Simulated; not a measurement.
# Photoemission of the MXene Hf3N2 with S ends

Aim: core-level components, unfolded bands and work function of the MXene Hf3N2 with S ends. Spin–orbit coupling is left out of the bands unless a step names it.

Calculated with an electronic-structure code; DFT, LDA, plane-wave PAW, default files, scalar-relativistic.

**1. Starting point**

The cell holds 7 atoms: 2 S, 3 Hf and 2 N. Cell: a = 3.250 Å, b = 3.250 Å, c = 22.800 Å, α = 90.0°, β = 90.0°, γ = 120.0°. It derives from Hf3N2. How the cell was made: MXene sheet; termination: S; lattice typed at the start. Regions: L1, 1 atom (1 S); L2, 1 atom (1 Hf); L3, 1 atom (1 N); in, 2 atoms (1 Hf and 1 N); rest, 2 atoms (1 Hf and 1 S). Vacuum lies along c.

**2. Relaxing the atoms**

The cut or typed positions aren't at rest, and spectra shift with geometry, so the relaxation comes first.

Contents of input.yaml:

```yaml
crystal:
  lattice:
    - [3.25, 0.0, 0.0]
    - [-1.625, 2.8145825623, 0.0]
    - [0.0, 0.0, 22.8]
  atoms:
    - { symbol: S, position: [0.666666667, 0.333333333, 0.671052632] }
    - { symbol: Hf, position: [0.333333333, 0.666666667, 0.605263158] }
    - { symbol: "N", position: [0.0, 0.0, 0.552631579] }
    - { symbol: Hf, position: [0.666666667, 0.333333333, 0.5] }
    - { symbol: "N", position: [0.333333333, 0.666666667, 0.447368421] }
    - { symbol: Hf, position: [0.0, 0.0, 0.394736842] }
    - { symbol: S, position: [0.666666667, 0.333333333, 0.328947368] }
kpoints:
  mp_grid: { grid: [12, 12, 1] }
scf:
  occupations: { method: fermi_dirac, width: 0.05 }
  n_extra_bands: 8
hamiltonian:
  xc: lda
  pseudopotentials: { kind: paw }
output:
  forces: true
  write_potential: true
  volumetric_format: []
relax:
  f_tol: 0.03
  max_steps: 45
  cell: { fix: [c, alpha, beta] }
```

Command:

```sh
dft run input.yaml --threads 8 --pin off --max-ram 12288MiB --backend cpu --events-out ev --progress --plain --runs-dir out
```

Numbers of over 12 decimals in the logs are rounded to 6 here.

Log:

```text
scf.n_extra_bands = 8 over 50 filled bands (N_el = 100.0): the run solves 58 bands
Engine: dft, aarch64-unknown-linux-gnu
Pseudopotentials: kind: paw
Pseudopotential: S, paw, valence charge 6, recommended cutoff 420 eV (normal), S.paw
Pseudopotential: Hf, paw, valence charge 26, recommended cutoff 420 eV (normal), Hf.paw
Pseudopotential: N, paw, valence charge 5, recommended cutoff 420 eV (normal), N.paw
Functional definition: SPW92
  exchange = slater_x
  correlation = pw_c
Crystal: 7 atoms, lattice volume = 208.561 Å³
Basis set: ecut = 420 eV, 4169 PW (Γ)
Bands: 58, of which v1, the nominal top of the filled ones, is band 50 counted from 1 (49 counted from 0)
Symmetry: 12 space group operations
Space group: P-3m1 (ITA 164), of the structure as read, at distance tolerance 5.9e-5 Å
k-points: 19 of 144
Non-local potential: S, projectors of the file, l = 0: 2, l = 1: 2, l = 2: 2
Non-local potential: Hf, projectors of the file, l = 0: 3, l = 1: 2, l = 2: 2, l = 3: 3
Non-local potential: N, projectors of the file, l = 0: 2, l = 1: 2, l = 2: 1
PAW form: soft (Blöchl's): semilocal exchange-correlation on the pseudo side does not see the compensation charge
PAW frozen core: S, regenerated for the run's functional, and the local potential with it (the file was generated under x = pbe(κ = 0.804, μ = 0.219515), c = pbe(β = 0.066725))
PAW frozen core: Hf, regenerated for the run's functional, and the local potential with it (the file was generated under x = pbe(κ = 0.804, μ = 0.219515), c = pbe(β = 0.066725))
PAW frozen core: N, regenerated for the run's functional, and the local potential with it (the file was generated under x = pbe(κ = 0.804, μ = 0.219515), c = pbe(β = 0.066725))
PAW one-centre angular grid: S, 110 points (default); XC on 64 Gauss nodes
PAW one-centre angular grid: Hf, 590 points (default); XC on 64 Gauss nodes
PAW one-centre angular grid: N, 110 points (default); XC on 64 Gauss nodes
Initial density: superposition of atomic densities (neutral atoms: chi_scale 0, normalization atom), corrected by the library's trained network
Initial wavefunctions: pseudopotential atomic-orbital guess
Functional: x = slater, c = lda
SCF iter   1: F=—  HF=-48929.098609 eV  |F-HF|=—  |Δ(HF+E_count)|=         —  Δρ=7.38e-3  dr2=4.17e-1  ethr=1.77e-3  ⟨swp⟩=7.9  Hψ=4827  notcnv=0  defer=11
preconditioner: auto → LDOS  [metal: Δε(μ)=0.058 eV  Ē_g=16.708 eV  σ=0.050 eV  W_gap=0.27  n_scr=58 (ndim 8)  ℏωp=24.9 eV  f_vac=0.538  D(μ)=1.80/eV (n_scr^D=8)  β→1.0]
SCF iter   2: F=—  HF=-48929.061214 eV  |F-HF|=—  |Δ(HF+E_count)|=   3.74e-2  Δρ=4.23e-3  dr2=5.64e-2  ethr=4.17e-4  ⟨swp⟩=3.8  Hψ=1909  notcnv=0  defer=34
SCF iter   3: F=—  HF=-48929.051871 eV  |F-HF|=—  |Δ(HF+E_count)|=   9.34e-3  Δρ=1.20e-3  dr2=6.20e-3  ethr=5.64e-5  ⟨swp⟩=2.9  Hψ=2160  notcnv=0  defer=34
SCF iter   4: F=—  HF=-48929.050726 eV  |F-HF|=—  |Δ(HF+E_count)|=   1.15e-3  Δρ=2.53e-4  dr2=1.96e-4  ethr=6.20e-6  ⟨swp⟩=2.9  Hψ=2320  notcnv=0  defer=34
SCF iter   5: F=—  HF=-48929.050666 eV  |F-HF|=—  |Δ(HF+E_count)|=   5.94e-5  Δρ=8.29e-5  dr2=1.50e-5  ethr=1.96e-7  ⟨swp⟩=2.4  Hψ=2150  notcnv=0  defer=34
SCF iter   6: F=—  HF=-48929.050529 eV  |F-HF|=—  |Δ(HF+E_count)|=   1.37e-4  Δρ=2.46e-5  dr2=2.05e-6  ethr=1.50e-8  ⟨swp⟩=2.7  Hψ=2229  notcnv=0  defer=33
SCF iter   7: F=-48929.050529 eV  HF=-48929.050529 eV  |F-HF|=1.77e-8  |Δ(HF+E_count)|=   1.80e-7  Δρ=7.75e-6  dr2=9.37e-8  ethr=1.00e-10  ⟨swp⟩=12.5  Hψ=12935  notcnv=0
SCF 1 converged in 7 iterations: F = -48929.050529 eV  dr2 = 9.37e-8
  greatest PAW one-centre occupation: 0.998 electrons in one spin orbital (limit 2), on the Hf atom at site 3 (counted from 0), in its partial waves of l = 3
relax step   1: F+E_penalty+E_count = -48929.05052931 eV  Δ(F+E_penalty+E_count) = +0.000e0 eV  max|allowed force component| = 1.585e0 eV/Å  Δτ_max = 0.0000 Å  P = +6.832 GPa  Ω = 208.561 Å³  fix = [c, alpha, beta]  reactions: c +8.551 GPa  (7 SCF iters, dr2 threshold 1.00e-7 eV, accepted)
Crystal: 7 atoms, lattice volume = 214.476 Å³
Basis set: ecut = 420 eV, 4253 PW (Γ)
Initial density: handed on by an earlier stage of this run
Initial wavefunctions: those handed on with the density
iter 1 solved again at ethr=1.30e-3 eV; its pass at ethr=3.10e-3 eV (dr2=1.30e0 eV) is discarded
SCF iter   1: F=—  HF=-48929.543283 eV  |F-HF|=—  |Δ(HF+E_count)|=         —  Δρ=1.23e-2  dr2=1.29e0  ethr=1.30e-3  ⟨swp⟩=1.8  Hψ=5472  notcnv=0
preconditioner: auto → LDOS  [metal: Δε(μ)=0.091 eV  Ē_g=16.555 eV  σ=0.050 eV  W_gap=0.41  n_scr=58 (ndim 8)  ℏωp=24.6 eV  f_vac=0.520  D(μ)=2.24/eV (n_scr^D=8)  β→1.0]
SCF iter   2: F=—  HF=-48929.491942 eV  |F-HF|=—  |Δ(HF+E_count)|=   5.13e-2  Δρ=9.04e-3  dr2=7.38e-1  ethr=1.29e-3  ⟨swp⟩=4.3  Hψ=2101  notcnv=0  defer=2
SCF iter   3: F=—  HF=-48929.374238 eV  |F-HF|=—  |Δ(HF+E_count)|=   1.18e-1  Δρ=1.69e-3  dr2=2.55e-2  ethr=7.38e-4  ⟨swp⟩=3.1  Hψ=1837  notcnv=0  defer=33
SCF iter   4: F=—  HF=-48929.369792 eV  |F-HF|=—  |Δ(HF+E_count)|=   4.45e-3  Δρ=4.08e-4  dr2=1.28e-3  ethr=2.55e-5  ⟨swp⟩=2.9  Hψ=1945  notcnv=0  defer=33
SCF iter   5: F=—  HF=-48929.369738 eV  |F-HF|=—  |Δ(HF+E_count)|=   5.41e-5  Δρ=1.22e-4  dr2=5.89e-5  ethr=1.28e-6  ⟨swp⟩=2.0  Hψ=1462  notcnv=0  defer=33
SCF iter   6: F=—  HF=-48929.369596 eV  |F-HF|=—  |Δ(HF+E_count)|=   1.42e-4  Δρ=3.54e-5  dr2=3.00e-6  ethr=5.89e-8  ⟨swp⟩=2.3  Hψ=1926  notcnv=0  defer=33
SCF iter   7: F=-48929.369595 eV  HF=-48929.369596 eV  |F-HF|=4.85e-7  |Δ(HF+E_count)|=   2.58e-7  Δρ=9.07e-6  dr2=2.58e-7  ethr=7.00e-10  ⟨swp⟩=12.1  Hψ=12037  notcnv=0
SCF 2 converged in 7 iterations: F = -48929.369595 eV  dr2 = 2.58e-7
relax step   2: F+E_penalty+E_count = -48929.36959529 eV  Δ(F+E_penalty+E_count) = -3.191e-1 eV  max|allowed force component| = 1.647e-1 eV/Å  Δτ_max = 0.1946 Å  P = -0.977 GPa  Ω = 214.476 Å³  energy of the carried Pulay correction = -5.445e-3 eV  fix = [c, alpha, beta]  reactions: c -1.169 GPa  (7 SCF iters, dr2 threshold 7.00e-7 eV, accepted)
Crystal: 7 atoms, lattice volume = 213.546 Å³
iter 1 solved again at ethr=1.53e-5 eV; its pass at ethr=3.10e-3 eV (dr2=1.53e-2 eV) is discarded
SCF iter   1: F=—  HF=-48929.379972 eV  |F-HF|=—  |Δ(HF+E_count)|=         —  Δρ=1.41e-3  dr2=1.49e-2  ethr=1.53e-5  ⟨swp⟩=2.5  Hψ=4334  notcnv=0
preconditioner: auto → LDOS  [metal: Δε(μ)=0.051 eV  Ē_g=16.558 eV  σ=0.050 eV  W_gap=0.24  n_scr=58 (ndim 8)  ℏωp=24.6 eV  f_vac=0.523  D(μ)=2.55/eV (n_scr^D=10)  β→1.0]
SCF iter   2: F=—  HF=-48929.379223 eV  |F-HF|=—  |Δ(HF+E_count)|=   7.49e-4  Δρ=9.87e-4  dr2=6.82e-3  ethr=1.49e-5  ⟨swp⟩=2.7  Hψ=1963  notcnv=0
SCF iter   3: F=—  HF=-48929.378002 eV  |F-HF|=—  |Δ(HF+E_count)|=   1.22e-3  Δρ=1.90e-4  dr2=2.95e-4  ethr=6.82e-6  ⟨swp⟩=2.7  Hψ=1466  notcnv=0
SCF iter   4: F=—  HF=-48929.377811 eV  |F-HF|=—  |Δ(HF+E_count)|=   1.90e-4  Δρ=4.07e-5  dr2=1.10e-5  ethr=2.95e-7  ⟨swp⟩=3.0  Hψ=1964  notcnv=0
SCF iter   5: F=—  HF=-48929.377812 eV  |F-HF|=—  |Δ(HF+E_count)|=   2.54e-7  Δρ=1.57e-5  dr2=1.26e-6  ethr=1.10e-8  ⟨swp⟩=2.0  Hψ=1794  notcnv=0
SCF iter   6: F=-48929.377812 eV  HF=-48929.377812 eV  |F-HF|=3.10e-8  |Δ(HF+E_count)|=   9.97e-8  Δρ=5.26e-6  dr2=5.41e-8  ethr=7.00e-10  ⟨swp⟩=11.8  Hψ=10368  notcnv=0
SCF 3 converged in 6 iterations: F = -48929.377812 eV  dr2 = 5.41e-8
  Residual-converged pass: ⟨swp⟩=1.1  Hψ=1179  notcnv=0  max |occ|·‖R‖ = 7.0e-9 eV (tolerance 1.0e-8 eV)  dr2=5.41e-8  dr2_onsite=1.13e-8  max |Δocc| = 5.3e-11
relax step   3: F+E_penalty+E_count = -48929.37781158 eV  Δ(F+E_penalty+E_count) = -8.216e-3 eV  max|allowed force component| = 4.398e-2 eV/Å  Δτ_max = 0.0207 Å  P = -0.109 GPa  Ω = 213.546 Å³  energy of the carried Pulay correction = -4.600e-3 eV  fix = [c, alpha, beta]  reactions: c -0.137 GPa  (6 SCF iters, dr2 threshold 7.00e-7 eV, accepted)
[...]
relax step   4: F+E_penalty+E_count = -48929.37810386 eV  Δ(F+E_penalty+E_count) = -2.923e-4 eV  max|allowed force component| = 2.690e-2 eV/Å  Δτ_max = 0.0034 Å  P = -0.000 GPa  Ω = 213.472 Å³  energy of the carried Pulay correction = -4.532e-3 eV  fix = [c, alpha, beta]  reactions: c +0.004 GPa  (5 SCF iters, dr2 threshold 1.21e-7 eV, accepted)
Initial wavefunctions: pseudopotential atomic-orbital guess (no wavefunctions were taken with the density)
iter 1 solved again at ethr=9.33e-7 eV; its pass at ethr=3.10e-3 eV (dr2=9.33e-4 eV) is discarded
SCF iter   1: F=—  HF=-48929.382876 eV  |F-HF|=—  |Δ(HF+E_count)|=         —  Δρ=7.94e-5  dr2=2.47e-6  ethr=9.33e-7  ⟨swp⟩=4.0  Hψ=8461  notcnv=0
eigensolver tolerance schedule: the retry pair's looser diagonalisation over-reported the residual by 377.48 of it (diagonalisation noise at 0.13 of the residual, at the tolerance the schedule requests for it); recorded, not acted on — ethr = c·dr2/N_el stays at c = 1.0e-1
preconditioner: auto → LDOS  [metal: Δε(μ)=0.047 eV  Ē_g=16.563 eV  σ=0.050 eV  W_gap=0.22  n_scr=58 (ndim 8)  ℏωp=24.6 eV  f_vac=0.523  D(μ)=2.54/eV (n_scr^D=10)  β→1.0]
SCF iter   2: F=—  HF=-48929.382748 eV  |F-HF|=—  |Δ(HF+E_count)|=   1.29e-4  Δρ=3.53e-5  dr2=2.55e-6  ethr=2.47e-9  ⟨swp⟩=3.3  Hψ=2862  notcnv=0
SCF iter   3: F=—  HF=-48929.382747 eV  |F-HF|=—  |Δ(HF+E_count)|=   1.09e-6  Δρ=1.05e-5  dr2=2.20e-7  ethr=2.47e-9  ⟨swp⟩=2.1  Hψ=2057  notcnv=0
SCF iter   4: F=—  HF=-48929.382746 eV  |F-HF|=—  |Δ(HF+E_count)|=   2.02e-7  Δρ=2.67e-6  dr2=1.20e-8  ethr=2.20e-10  ⟨swp⟩=2.9  Hψ=2435  notcnv=0
SCF iter   5: F=—  HF=-48929.382746 eV  |F-HF|=—  |Δ(HF+E_count)|=   4.24e-9  Δρ=3.99e-7  dr2=2.76e-10  ethr=1.20e-11  ⟨swp⟩=2.7  Hψ=2225  notcnv=0
SCF iter   6: F=-48929.382746 eV  HF=-48929.382746 eV  |F-HF|=0.00e0  |Δ(HF+E_count)|=  1.02e-10  Δρ=1.15e-7  dr2=2.23e-11  ethr=1.00e-12  ⟨swp⟩=11.9  Hψ=8658  notcnv=0
SCF 5 converged in 6 iterations: F = -48929.382746 eV  dr2 = 2.23e-11
relax step   5: F+E_penalty+E_count = -48929.38274640 eV  Δ(F+E_penalty+E_count) = -4.643e-3 eV  max|allowed force component| = 2.687e-2 eV/Å  Δτ_max = 0.0000 Å  P = +0.017 GPa  Ω = 213.472 Å³  fix = [c, alpha, beta]  reactions: c +0.010 GPa  stress off target by 2.03e-2 GPa on what of the cell is left free  SCF on the basis re-selected at this cell (its energy is not comparable with the rows above)  (6 SCF iters)
basis re-selected at this cell: Δ(F+E_penalty+E_count) = -4.643e-3 eV, ΔP = +0.017 GPa vs the last step (what re-selecting the basis moved, of the pressure what is left beyond the Pulay correction that the steps carried, after the strain that the cell walked since its last selection, with what the two solves' SCF thresholds leave and, on support functions, any second-order correction that the steps lacked; it is no m [...]
WARN: The output density's exchange-correlation potential varies sharply where the density is thin. Do not read a vacuum level from v_tot or v_xc, or from such a field of the output density. On a cell that repeats whose density bears no net charge and no dipole along the vacuum's axis use v_es (v_loc + v_h of the components); under efield.dipole_correction with no amplitude use v_es + v_field, which holds any externa [...]
SCF converged after 6 iterations
Free energy (F): -48929.382746 eV
Harris-Foulkes:  -48929.382746 eV  (|F-HF|=0.00e0)
Internal energy: -48929.363048 eV  (E = F + TS)
E sigma→0 (E₀):  -48929.372897 eV
Entropy (-TS):   -0.019698 eV (-2.814 meV/atom)
Fermi energy:    5.226456 eV
--- Per-component energies (eV) ---
  E_band       = -1144.079373
  E_kinetic    = 1756.757209
  E_local      = -166803.497396  (includes V_loc(G=0)·N_el)
  E_nonlocal   = -3543.252696
  E_hartree    = 82194.140665
  E_xc         = -1209.583400
  E_vxc        = -1134.537183  (∫ρ·V_xc dr)
  E_paw        = -21431.696256  (= ΣΔE_a)
  E_vpaw       = 4192.169571  (= ΣTr[D̂ρ^β])
  E_aug_tail   = 0.000183  (compensation charges beyond the density's cutoff)
  E_ewald      = 60099.930432
  E_core_change = 7.838211  (= ΣΔE_core)
  E_smearing   = -0.019698  (= −TS)
  E_closure    = -0.000000  (closes the sum)
  Σ components = -48929.382746   (vs F -48929.382746, Δ=0.00e0)
--- Forces (eV/Å), atoms counted from 1 ---
  atom   1  S     -0.00000000    -0.00000000     0.00534027
  atom   2  Hf     0.00000000     0.00000000    -0.02001464
  atom   3  N     -0.00000000     0.00000000     0.02686735
  atom   4  Hf     0.00000000     0.00000000     0.00000000
  atom   5  N      0.00000000    -0.00000000    -0.02686735
  atom   6  Hf    -0.00000000    -0.00000000     0.02001464
  atom   7  S      0.00000000     0.00000000    -0.00534027
  max |Σ_I F_I| component: 3.47e-18 eV/Å
--- Stress (GPa, compression-positive) ---
        0.020339       0.000000      -0.000000
        0.000000       0.020339      -0.000000
       -0.000000      -0.000000       0.010199
  P = ⅓ Tr σ = 0.0170 GPa (0.170 kbar)
--- Band table (eV; the first three rows and the last of 19) ---
  k-point 0: bands = [... 46 lower, 3.8571, 4.4431, 4.4431, 5.2584, 5.2584, 5.6655, 6.3215, 6.7502, ... 4 higher]
  k-point 1: bands = [... 46 lower, 3.8198, 3.8283, 4.1233, 5.0771, 5.5955, 5.8425, 6.4536, 6.8241, ... 4 higher]
  k-point 2: bands = [... 46 lower, 3.4101, 3.6413, 3.8128, 4.4488, 6.0721, 6.0865, 6.3810, 7.3630, ... 4 higher]
  k-point 18: bands = [... 46 lower, 1.7419, 2.2375, 2.2736, 6.1653, 6.3245, 6.3245, 7.5484, 8.2085, ... 4 higher]
--- Relaxed structure (4 steps of the walk, 4 accepted, 1 SCFs on fresh bases) ---
  F+E_penalty+E_count = -48929.38274640 eV   max|allowed force component| = 2.687e-2 eV/Å   (the final SCF, on the basis selected at the relaxed cell)
  cell:  # Å, volume = 213.4725 Å³
    - [3.288048, 0, 0]
    - [-1.644024, 2.847533, 0]
    - [0, 0, 22.8]
  atoms:
    - { symbol: S, position: [0.666667, 0.333333, 0.678532] }
    - { symbol: Hf, position: [0.333333, 0.666667, 0.609492] }
    - { symbol: N, position: [1.0604503033637389e-17, -2.907726968487036e-17, 0.555481] }
    - { symbol: Hf, position: [0.666667, 0.333333, 0.500000] }
    - { symbol: N, position: [0.333333, 0.666667, 0.444519] }
    - { symbol: Hf, position: [1.4280003885018432e-17, -2.9077269684870364e-17, 0.390508] }
    - { symbol: S, position: [0.666667, 0.333333, 0.321468] }
```

The job ended after 16 s (8 threads of Arm Neoverse N1, shared host; peak memory 1 GiB).

Relaxation path:

| step | energy less that of the first step (eV) | largest force component (eV/Å) | pressure (GPa) | volume (Å³) |
| --- | --- | --- | --- | --- |
| 1 | 0.0000 | 1.5849 | 6.83 | 208.56 |
| 2 | -0.3191 | 0.1647 | -0.98 | 214.48 |
| 3 | -0.3273 | 0.0440 | -0.11 | 213.55 |
| 4 | -0.3276 | 0.0269 | 0.00 | 213.47 |
| 5* | -0.3322 | 0.0269 | 0.02 | 213.47 |

Relaxation steps marked * repeat the geometry before them on a plane-wave basis chosen anew for their cell, so energy and pressure can jump there.

The run keeps the 12 symmetry operations that it works with, so distortions that break them were not tested.

| cell as run | before | after | change |
| --- | --- | --- | --- |
| a (Å) | 3.250 | 3.288 | +1.2 % |
| b (Å) | 3.250 | 3.288 | +1.2 % |

The atoms that moved most (Å, along periodic axes as changes of fractional coordinates times the final cell, across vacuum about the mean position):

| atom | dx | dy | dz | length |
| --- | --- | --- | --- | --- |
| S1 | 0.000 | 0.000 | 0.171 | 0.171 |
| S7 | 0.000 | 0.000 | -0.171 | 0.171 |
| Hf2 | 0.000 | 0.000 | 0.096 | 0.096 |
| Hf6 | 0.000 | 0.000 | -0.096 | 0.096 |
| N3 | 0.000 | 0.000 | 0.065 | 0.065 |
| N5 | 0.000 | 0.000 | -0.065 | 0.065 |

This step gave:

- free energy: -48929.3827 eV
- energy at zero smearing: -48929.3729 eV
- smearing term TS: 0.01970 eV
- Fermi energy: 5.226 eV
- symmetry operations: 12
- pressure: 0.01696 GPa
- work function, upper face: 5.721 eV
- work function, lower face: 5.721 eV

The relaxation ends with a largest force component of 0.027 eV/Å.

(Continued in part 2 of 3.)

[Logs are printed without paths, hosts, clocks, repeated set-up lines and the standing remarks that a program may print on its own settings, such as how far it seeks lower states.]

[Hosts, paths, dates, database ids (printed as entryN), source tags and the programs' standing remarks are cut or masked in the printed files.]

[Maps of the electrostatic potential energy from the program leave out the sawtooth potential of an applied field or a dipole correction, so their vacuum need not be flat; work functions include it.]
